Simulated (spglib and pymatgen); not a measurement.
## YCdAu in P-62m

Space group P-62m (No. 189); a = b = 7.6729 Å, c = 3.9952 Å, α = β = 90.00°, γ = 120.00°

| atom | site | symmetry | x | y | z |
|---|---|---|---|---|---|
| Y | 3f | m2m | 0.0000 | 0.5937 | 0.0000 |
| Cd | 3g | m2m | 0.7427 | 0.7427 | 0.5000 |
| Au | 2d | -6.. | 0.3333 | 0.6667 | 0.5000 |
| Au | 1a | -62m | 0.0000 | 0.0000 | 0.0000 |

All Au atoms are moved by 0.15 Å along [111], the rest is kept.

Problem. Give the symmetry of the changed crystal and its independent sites.

Solution. Monoclinic, point group m (order 2, from 12), Pearson symbol mS18. Geometry alone; nothing is said of energy. Sites in one of the equivalent settings:

Space group Cm (No. 8); a = 7.6729 Å, b = 13.2899 Å, c = 3.9952 Å, α = β = γ = 90.00°

```json
[
 {"atom": "Y", "site": "4b", "symmetry": "1", "x": "0.2968", "y": "0.2968", "z": "0.0000"},
 {"atom": "Y", "site": "2a", "symmetry": "m", "x": "0.4063", "y": "0.0000", "z": "0.0000"},
 {"atom": "Cd", "site": "4b", "symmetry": "1", "x": "0.1286", "y": "0.1286", "z": "0.5000"},
 {"atom": "Cd", "site": "2a", "symmetry": "m", "x": "0.2427", "y": "0.5000", "z": "0.5000"},
 {"atom": "Au", "site": "4b", "symmetry": "1", "x": "0.5173", "y": "0.1667", "z": "0.5173"},
 {"atom": "Au", "site": "2a", "symmetry": "m", "x": "0.0173", "y": "0.0000", "z": "0.0173"}
]
```

Coordinates from mp-1206674 of the Materials Project (computed, not measured). (spglib and pymatgen; tolerance 0.01 Å.)
